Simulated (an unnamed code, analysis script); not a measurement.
# Stoner picture of LaCo2P2, part 2 of 2

Is LaCo2P2 magnetic, nearly magnetic or plainly paramagnetic? E(M) and M(B) tell.

unnamed code; PBE, PAW set soft_2.

So far. Step 3 (Denser mesh): The run ends ferromagnetic, with a net moment of 1.05 μB a cell, against 1.03 μB on the first mesh. Step 4 (Without spin): The free collinear run lies 61.8 meV below it.

## Step 6: Total moment fixed at 0.333 μB

Level of this step: unnamed-code DFT, collinear, total moment fixed by two Fermi levels; PBE, PAW default (unnamed code).

Two Fermi levels, one a spin, hold the total moment exactly, which reaches states that a free run would leave.

input.yaml reads:

```yaml
crystal:
  lattice:
    - [-1.9001893235, 1.9001893235, 5.5070500327]
    - [1.9001893235, -1.9001893235, 5.5070500327]
    - [1.9001893235, 1.9001893235, -5.5070500327]
  atoms:
    - { symbol: La, position: [0.0, 0.0, 0.0] }
    - { symbol: Co, position: [0.75, 0.25, 0.5], spin: 0.1665 }
    - { symbol: Co, position: [0.25, 0.75, 0.5], spin: 0.1665 }
    - { symbol: P, position: [0.35034909, 0.35034909, 0.0] }
    - { symbol: P, position: [0.64965091, 0.64965091, 0.0] }
magnetization:
  spin_polarized: true
  initial_magnetization: 0.333
  spin_locking: { lock_magnetization: hard }
kpoints:
  mp_grid: { grid: [14, 14, 14] }
hamiltonian:
  xc: pbe
scf:
  occupations: { method: fermi_dirac, width: 0.05 }
  max_iter: 120
  convergence: { dr2_threshold: 1.0e-08 }
basis:
  ecutwfc: 420.0
```

Run with:

```console
dft run input.yaml --threads 1 --pin off --max-ram 2560MiB --backend cpu --events-out ev --progress --plain --runs-dir out
```

Numbers of over 12 decimals in the logs are rounded to 6 here.

The log of the run:

```text
[...]
Crystal: 5 atoms, lattice volume = 79.538 Å³
Basis set: ecut = 420 eV, 1567 PW (Γ), FFT grids on a1+a3, a2+a3, a3
Bands: 34, of which v1, the nominal top of the filled ones, is band 28 counted from 1 (27 counted from 0)
Symmetry: 16 space group operations
[...]
k-points: 244 of 2744
[...]
Starting moments: Σ|m| = 0.333 μB on 2 of 5 sites
[...]
SCF iter   1: F=—  HF=-18023.557559 eV  |F-HF|=—  |Δ(HF+E_count)|=         —  Δρ=1.15e-1 (↑1.15e-1 ↓1.09e-1)  dr2=3.73e1  dr2_m=7.49e-3  M=0.333 μB ∫|m|=0.353 μB  β_m=0.30  ethr=3.10e-3  ⟨swp⟩=6.0  Hψ=69119  notcnv=0
[...]
SCF iter  15: F=-18018.769315 eV  HF=-18018.769315 eV  |F-HF|=1.46e-10  |Δ(HF+E_count)|=  1.96e-10  Δρ=2.80e-7 (↑2.80e-7 ↓2.11e-7)  dr2=1.59e-10  dr2_m=1.09e-12  M=0.333 μB ∫|m|=0.574 μB  ethr=5.54e-12  ⟨swp⟩=1.0  Hψ=35376  notcnv=0
SCF 1 converged in 15 iterations: F = -18018.769315 eV  dr2 = 1.59e-10
[...]
SCF converged after 15 iterations
Stability checked in part: among states of this total moment the steps that led to this state did not find it unstable. No probe was made; neither looks for a lower state of another moment (fixed_total_moment; see scf.lower_state_search)
an eigenvalue changed by more than its tolerance at an iteration that met the thresholds in force, so the SCF went on 1 time: the last check found none over its tolerance
Magnetization: 0.3330 μB (27.6665 up, 27.3335 down)
Absolute magnetization: 0.5733 μB (∫|ρ↑−ρ↓|, with the PAW one-centre terms)
[...]
Per-site moments (μB) at R_I (Å): [(-0.028336, 1.300405), (0.222794, 0.906779), (0.222794, 0.906779), (-0.00606599, 0.906779), (-0.00606599, 0.906779)]
Free energy (F): -18018.769315 eV
[...]
Internal energy: -18018.727235 eV  (E = F + TS)
E sigma→0 (E₀):  -18018.748275 eV
Entropy (-TS):   -0.042080 eV (-8.416 meV/atom)
Fermi energy:    14.426427 (↑ 14.346469, ↓ 14.506384) eV
[...]
```

Elapsed: 2.1 min, on 1 thread of Arm Neoverse V2, shared host; peak memory 1.1 GiB.

The energy is -14.9 meV from the state without spin, and the largest site carries 0.223 μB.

## Step 7: Total moment fixed at 0.667 μB

input.yaml, the sections that differ from step 6:

```yaml
crystal:
  lattice:
    - [-1.9001893235, 1.9001893235, 5.5070500327]
    - [1.9001893235, -1.9001893235, 5.5070500327]
    - [1.9001893235, 1.9001893235, -5.5070500327]
  atoms:
    - { symbol: La, position: [0.0, 0.0, 0.0] }
    - { symbol: Co, position: [0.75, 0.25, 0.5], spin: 0.3335 }
    - { symbol: Co, position: [0.25, 0.75, 0.5], spin: 0.3335 }
    - { symbol: P, position: [0.35034909, 0.35034909, 0.0] }
    - { symbol: P, position: [0.64965091, 0.64965091, 0.0] }
magnetization:
  spin_polarized: true
  initial_magnetization: 0.667
  spin_locking: { lock_magnetization: hard }
# kpoints, hamiltonian, scf, basis: as in step 6
```

The log of the run:

```text
[...]
Crystal: 5 atoms, lattice volume = 79.538 Å³
Basis set: ecut = 420 eV, 1567 PW (Γ), FFT grids on a1+a3, a2+a3, a3
Bands: 34, of which v1, the nominal top of the filled ones, is band 28 counted from 1 (27 counted from 0)
Symmetry: 16 space group operations
[...]
k-points: 244 of 2744
[...]
Starting moments: Σ|m| = 0.667 μB on 2 of 5 sites
[...]
Per-site moments (μB) at R_I (Å): [(-0.027424, 1.300405), (0.388330, 0.906779), (0.388330, 0.906779), (-0.00404338, 0.906779), (-0.00404338, 0.906779)]
Free energy (F): -18018.798934 eV
[...]
Internal energy: -18018.769097 eV  (E = F + TS)
E sigma→0 (E₀):  -18018.784015 eV
Entropy (-TS):   -0.029837 eV (-5.967 meV/atom)
Fermi energy:    14.415204 (↑ 14.332516, ↓ 14.497892) eV
[...]
[key lines of the parts left out:]
SCF converged after 14 iterations
Magnetization: 0.6670 μB (27.8335 up, 27.1665 down)
```

The job ended after 2.1 min (1 thread; peak memory 1.1 GiB).

The energy is -44.5 meV from the state without spin, and the largest site carries 0.388 μB.

## Step 8: Total moment fixed at 1.667 μB

input.yaml, the sections that differ from step 7:

```yaml
crystal:
  lattice:
    - [-1.9001893235, 1.9001893235, 5.5070500327]
    - [1.9001893235, -1.9001893235, 5.5070500327]
    - [1.9001893235, 1.9001893235, -5.5070500327]
  atoms:
    - { symbol: La, position: [0.0, 0.0, 0.0] }
    - { symbol: Co, position: [0.75, 0.25, 0.5], spin: 0.8335 }
    - { symbol: Co, position: [0.25, 0.75, 0.5], spin: 0.8335 }
    - { symbol: P, position: [0.35034909, 0.35034909, 0.0] }
    - { symbol: P, position: [0.64965091, 0.64965091, 0.0] }
magnetization:
  spin_polarized: true
  initial_magnetization: 1.667
  spin_locking: { lock_magnetization: hard }
# kpoints, hamiltonian, scf, basis: as in step 7
```

The log of the run:

```text
[...]
Crystal: 5 atoms, lattice volume = 79.538 Å³
Basis set: ecut = 420 eV, 1567 PW (Γ), FFT grids on a1+a3, a2+a3, a3
Bands: 35, of which v1, the nominal top of the filled ones, is band 28 counted from 1 (27 counted from 0)
Symmetry: 16 space group operations
[...]
k-points: 244 of 2744
[...]
Starting moments: Σ|m| = 1.667 μB on 2 of 5 sites
[...]
Per-site moments (μB) at R_I (Å): [(0.081598, 1.300405), (0.684737, 0.906779), (0.684737, 0.906779), (0.023793, 0.906779), (0.023793, 0.906779)]
Free energy (F): -18018.773530 eV
[...]
Internal energy: -18018.742613 eV  (E = F + TS)
E sigma→0 (E₀):  -18018.758072 eV
Entropy (-TS):   -0.030917 eV (-6.183 meV/atom)
Fermi energy:    14.348942 (↑ 14.473305, ↓ 14.224578) eV
[...]
[key lines of the parts left out:]
SCF converged after 15 iterations
Magnetization: 1.6670 μB (28.3335 up, 26.6665 down)
```

The job ended after 2 min (1 thread; peak memory 1.1 GiB).

The energy is -19.1 meV from the state without spin, and the largest site carries 0.685 μB.

## Step 9: Total moment fixed at 3 μB

input.yaml, the sections that differ from step 8:

```yaml
crystal:
  lattice:
    - [-1.9001893235, 1.9001893235, 5.5070500327]
    - [1.9001893235, -1.9001893235, 5.5070500327]
    - [1.9001893235, 1.9001893235, -5.5070500327]
  atoms:
    - { symbol: La, position: [0.0, 0.0, 0.0] }
    - { symbol: Co, position: [0.75, 0.25, 0.5], spin: 1.5 }
    - { symbol: Co, position: [0.25, 0.75, 0.5], spin: 1.5 }
    - { symbol: P, position: [0.35034909, 0.35034909, 0.0] }
    - { symbol: P, position: [0.64965091, 0.64965091, 0.0] }
magnetization:
  spin_polarized: true
  initial_magnetization: 3.0
  spin_locking: { lock_magnetization: hard }
# kpoints, hamiltonian, scf, basis: as in step 8
```

The log of the run:

```text
[...]
Crystal: 5 atoms, lattice volume = 79.538 Å³
Basis set: ecut = 420 eV, 1567 PW (Γ), FFT grids on a1+a3, a2+a3, a3
Bands: 35, of which v1, the nominal top of the filled ones, is band 28 counted from 1 (27 counted from 0)
Symmetry: 16 space group operations
[...]
k-points: 244 of 2744
[...]
Starting moments: Σ|m| = 3 μB on 2 of 5 sites
[...]
Per-site moments (μB) at R_I (Å): [(0.236598, 1.300405), (1.049624, 0.906779), (1.049624, 0.906779), (0.064633, 0.906779), (0.064633, 0.906779)]
Free energy (F): -18018.459918 eV
[...]
Internal energy: -18018.438715 eV  (E = F + TS)
E sigma→0 (E₀):  -18018.449317 eV
Entropy (-TS):   -0.021203 eV (-4.241 meV/atom)
Fermi energy:    14.349339 (↑ 14.736082, ↓ 13.962597) eV
[...]
[key lines of the parts left out:]
SCF converged after 16 iterations
Magnetization: 3.0000 μB (29.0000 up, 26.0000 down)
```

The job ended after 2.1 min (1 thread; peak memory 1.1 GiB).

The energy is 295 meV from the state without spin, and the largest site carries 1.05 μB.

5 more runs differ from these in the same keys alone and are tabled below.

## Step 10: No field, tight threshold

A field gives a second route to the same curve. A thousand tesla shift each spin by 58 meV, and the threshold is tightened so that small induced moments are resolved.

input.yaml reads:

```yaml
crystal:
  lattice:
    - [-1.9001893235, 1.9001893235, 5.5070500327]
    - [1.9001893235, -1.9001893235, 5.5070500327]
    - [1.9001893235, 1.9001893235, -5.5070500327]
  atoms:
    - { symbol: La, position: [0.0, 0.0, 0.0] }
    - { symbol: Co, position: [0.75, 0.25, 0.5], spin: 0.51 }
    - { symbol: Co, position: [0.25, 0.75, 0.5], spin: 0.51 }
    - { symbol: P, position: [0.35034909, 0.35034909, 0.0] }
    - { symbol: P, position: [0.64965091, 0.64965091, 0.0] }
magnetization:
  spin_polarized: true
kpoints:
  mp_grid: { grid: [14, 14, 14] }
hamiltonian:
  xc: pbe
scf:
  occupations: { method: fermi_dirac, width: 0.05 }
  max_iter: 120
  convergence: { dr2_threshold: 1.0e-10 }
basis:
  ecutwfc: 420.0
```

The log of the run:

```text
[...]
Crystal: 5 atoms, lattice volume = 79.538 Å³
Basis set: ecut = 420 eV, 1567 PW (Γ), FFT grids on a1+a3, a2+a3, a3
Bands: 34, of which v1, the nominal top of the filled ones, is band 28 counted from 1 (27 counted from 0)
Symmetry: 16 space group operations
[...]
k-points: 244 of 2744
[...]
Starting moments: Σ|m| = 1.02 μB on 2 of 5 sites
[...]
Absolute magnetization: 1.1691 μB (∫|ρ↑−ρ↓|, with the PAW one-centre terms)
[...]
Per-site moments (μB) at R_I (Å): [(0.00707997, 1.300405), (0.511358, 0.906779), (0.511358, 0.906779), (0.00673803, 0.906779), (0.00673803, 0.906779)]
Free energy (F): -18018.816216 eV
[...]
Internal energy: -18018.791375 eV  (E = F + TS)
E sigma→0 (E₀):  -18018.803796 eV
Entropy (-TS):   -0.024841 eV (-4.968 meV/atom)
Fermi energy:    14.381761 eV
[...]
[key lines of the parts left out:]
SCF converged after 16 iterations
Magnetization: 1.0460 μB (28.0230 up, 26.9770 down)
```

Run time: 2 min. Hardware: 1 thread; peak memory 1.1 GiB.

The net moment is 1.05 μB a cell.

## Step 11: Field of 1500 T

Edit input.yaml of step 10 so:

```diff
@@ -13,2 +13,3 @@
   spin_polarized: true
+  magnetic_field: 1500.0
 kpoints:
```

The log of the run:

```text
[...]
Crystal: 5 atoms, lattice volume = 79.538 Å³
Basis set: ecut = 420 eV, 1567 PW (Γ), FFT grids on a1+a3, a2+a3, a3
Bands: 34, of which v1, the nominal top of the filled ones, is band 28 counted from 1 (27 counted from 0)
Symmetry: 16 space group operations
[...]
k-points: 244 of 2744
[...]
Starting moments: Σ|m| = 1.02 μB on 2 of 5 sites
[...]
Absolute magnetization: 1.5273 μB (∫|ρ↑−ρ↓|, with the PAW one-centre terms)
[...]
Per-site moments (μB) at R_I (Å): [(0.053549, 1.300405), (0.620726, 0.906779), (0.620726, 0.906779), (0.017468, 0.906779), (0.017468, 0.906779)]
Free energy (F): -18018.922751 eV
[...]
Internal energy: -18018.893933 eV  (E = F + TS)
E sigma→0 (E₀):  -18018.908342 eV
Entropy (-TS):   -0.028818 eV (-5.764 meV/atom)
Fermi energy:    14.355452 eV
[...]
[key lines of the parts left out:]
SCF converged after 17 iterations
Magnetization: 1.4351 μB (28.2175 up, 26.7825 down)
```

Wall time 1.9 min (1 thread); peak memory 1 GiB.

The net moment is 1.44 μB a cell.

2 more runs differ from these in the same keys alone and are tabled below.

## Step 12: E(M) and M(B)

The energy less the state without spin by total moment:

```
total moment (μB/cell)  energy less the state without spin (meV/cell)
                  0.00                                              0
                  0.33                                          -14.9
                  0.67                                          -44.5
                  1.00                                          -61.5
                  1.33                                          -51.6
                  1.67                                          -19.1
                  2.00                                           30.3
                  2.33                                           95.9
                  2.67                                            182
                  3.00                                            295
```

The field that holds a moment is half the difference of the two Fermi levels over μB.

Table of field that holds the moment by total moment:

```
total moment (μB/cell)  field that holds the moment (T)
                  0.33                            -1381
                  0.67                            -1429
                  1.00                             -208
                  1.33                             1168
                  1.67                             2149
                  2.00                             2968
                  2.33                             3874
                  2.67                             5074
                  3.00                             6681
```

Site moments:

```
total (μB)  La no. 1 (μB)  Co no. 2 (μB)  Co no. 3 (μB)  P no. 4 (μB)  P no. 5 (μB)
     0.333        -0.0283         0.2228         0.2228       -0.0061       -0.0061
     0.667        -0.0274         0.3883         0.3883        -0.004        -0.004
         1         0.0019          0.498          0.498        0.0054        0.0054
     1.333         0.0412         0.5924         0.5924        0.0147        0.0147
     1.667         0.0816         0.6847         0.6847        0.0238        0.0238
         2         0.1217         0.7765         0.7765        0.0328        0.0328
     2.333         0.1627          0.867          0.867        0.0418        0.0418
     2.667         0.2033         0.9566         0.9566        0.0518        0.0518
         3         0.2366           1.05           1.05        0.0646        0.0646
```

Table of total moment by field:

```
field (T)  total moment (μB/cell)
        0                    1.05
      300                    1.11
      600                    1.18
     1500                    1.44
```

Three Landau terms miss the curve as a whole or at its small-moment end, and no Stoner analysis is made here.

## Step 13: What came out

| Property | Result |
| --- | --- |
| state of the free run | ferromagnetic |
| net moment of the free run | 1.05 μB |
| energy of the free run from the state without spin | -61.8 meV a cell |
| lowest of the fixed moments tried | M = 1 μB, -61.5 meV |
| dM/dB between 0 and 300 T | 0.223 μB a cell per 1000 T |

What this shows: At this level the system is magnetic: the free run keeps 0.511 μB on the largest site. No other order was typed. Semilocal functionals tend to overstate moments this weak, since they lack spin fluctuations. Among the fixed moments, E(M) falls 61.5 meV below the state without spin and is lowest near 1 μB on this grid. The field acts on spins alone. The 13 fixed-moment and field runs took 26 min of wall time, added up. Computed site moments are spin alone, inside a sphere; measured ones hold the orbital part and are lowered by fluctuations. Where the measured value is a saturation moment an atom, the cell's net moment is the closer match: 0.523 μB a magnetic atom. Energies are free energies at a smearing of 0.05 eV, and with partly filled levels differences shift, at times strongly, as the smearing goes to zero.

Comparison with the measured values:

| quantity | measured | PBE, PAW set soft_2 |
| --- | --- | --- |
| moment (Co) (μB) | 0.44 | 0.51 (+16.2 %) |

Measured values from arxiv:2107.02560 (2021).

Verdict: The moment is off by +16.2 %. No cell relaxation is part of this session.

[Logs and program files are shortened in this print: banners, set-up blocks, solver, clock and traceback lines can be left out without a mark of their own.]

[Logs are printed without paths, hosts, clocks, repeated set-up lines and the standing remarks that a program may print on its own settings, such as how far it seeks lower states.]

[Hosts, paths, dates, database ids (printed as entryN), source tags and the programs' standing remarks are cut or masked in the printed files.]
